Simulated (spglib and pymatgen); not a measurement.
# RbSb₃Se₅ in P2₁/c

Space group P2₁/c (No. 14); a = 8.8045 Å, b = 13.1564 Å, c = 12.3009 Å, α = 90.00°, β = 128.50°, γ = 90.00°

| atom | site | symmetry | x | y | z |
|---|---|---|---|---|---|
| Rb | 4e | 1 | 0.6813 | 0.2490 | 0.3010 |
| Sb | 4e | 1 | 0.1875 | 0.0404 | 0.1785 |
| Sb | 4e | 1 | 0.1412 | 0.0563 | 0.4601 |
| Sb | 4e | 1 | 0.2546 | 0.4014 | 0.3752 |
| Se | 4e | 1 | 0.1810 | 0.1905 | 0.0389 |
| Se | 4e | 1 | 0.8214 | 0.0868 | 0.0980 |
| Se | 4e | 1 | 0.1028 | 0.8731 | 0.3548 |
| Se | 4e | 1 | 0.3619 | 0.1411 | 0.4092 |
| Se | 4e | 1 | 0.4059 | 0.4825 | 0.2169 |

Q: Generate every atomic position in the conventional cell.

A: 36 atoms, in fractional coordinates:

```tsv
atom	x	y	z
Rb	0.3187	0.7490	0.1990
Rb	0.3187	0.7510	0.6990
Rb	0.6813	0.2490	0.3010
Rb	0.6813	0.2510	0.8010
Sb	0.1875	0.0404	0.1785
Sb	0.1875	0.4596	0.6785
Sb	0.8125	0.5404	0.3215
Sb	0.8125	0.9596	0.8215
Sb	0.1412	0.0563	0.4601
Sb	0.1412	0.4437	0.9601
Sb	0.8588	0.5563	0.0399
Sb	0.8588	0.9437	0.5399
Sb	0.2546	0.0986	0.8752
Sb	0.2546	0.4014	0.3752
Sb	0.7454	0.5986	0.6248
Sb	0.7454	0.9014	0.1248
Se	0.1810	0.1905	0.0389
Se	0.1810	0.3095	0.5389
Se	0.8190	0.6905	0.4611
Se	0.8190	0.8095	0.9611
Se	0.1786	0.5868	0.4020
Se	0.1786	0.9132	0.9020
Se	0.8214	0.0868	0.0980
Se	0.8214	0.4132	0.5980
Se	0.1028	0.6269	0.8548
Se	0.1028	0.8731	0.3548
Se	0.8972	0.1269	0.6452
Se	0.8972	0.3731	0.1452
Se	0.3619	0.1411	0.4092
Se	0.3619	0.3589	0.9092
Se	0.6381	0.6411	0.0908
Se	0.6381	0.8589	0.5908
Se	0.4059	0.0175	0.7169
Se	0.4059	0.4825	0.2169
Se	0.5941	0.5175	0.7831
Se	0.5941	0.9825	0.2831
```

Coordinates from mp-4721 of the Materials Project (computed, not measured). Analysis: spglib and pymatgen, 0.01 Å.
